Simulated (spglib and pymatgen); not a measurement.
**Pb(SeO$_{3}$)$_{2}$ in P2₁/c**

```cif
data_O12Pb2Se4
_chemical_formula_sum 'Pb2 Se4 O12'
_space_group_name_H-M_alt 'P21/c'
_space_group_IT_number 14
_space_group_name_Hall '-P 2ybc'
_cell_length_a 4.97853
_cell_length_b 9.02669
_cell_length_c 7.30456
_cell_angle_alpha 90.000
_cell_angle_beta 110.225
_cell_angle_gamma 90.000
loop_
_atom_site_label
_atom_site_type_symbol
_atom_site_symmetry_multiplicity
_atom_site_Wyckoff_symbol
_atom_site_fract_x
_atom_site_fract_y
_atom_site_fract_z
_atom_site_occupancy
Pb1 Pb 2 b 0.50000 0.50000 0.50000 1
Se1 Se 4 e 0.14051 0.15151 0.31385 1
O1 O 4 e 0.41422 0.05680 0.27020 1
O2 O 4 e 0.86682 0.15345 0.08630 1
O3 O 4 e 0.22532 0.33604 0.29335 1
```

Problem. Decompose the zone-centre vibrations into irreducible representations and say which are IR or Raman active.

Solution. Point group 2/m, 18 atoms in the primitive cell, 54 modes. Γ = 12Ag + 12Bg + 15Au + 15Bu. Acoustic: Au + 2Bu. IR active: 14Au + 13Bu. Raman active: 12Ag + 12Bg. Silent: none. (Labels as in phonopy's character tables, standard setting.)

Problem. Can this crystal be polar, piezoelectric or chiral, and how many independent tensor components has it?

Solution. 
- Point group = 2/m
- Centre of inversion = yes
- Chiral (Sohncke) group = no
- Spontaneous polarisation = forbidden
- Dielectric tensor = 4 independent; non-zero ε11, ε22, ε33, ε13
- Piezoelectric tensor = all zero
- Elastic tensor = 13 independent; non-zero C11, C12, C13, C15, C22, C23, C25, C33, C35, C44, C46, C55, C66

(Cartesian frame: b along y, a along x; Voigt indices.)

Structure: Materials Project mp-558163, relaxed with DFT. (spglib and pymatgen; tolerance 0.01 Å.)
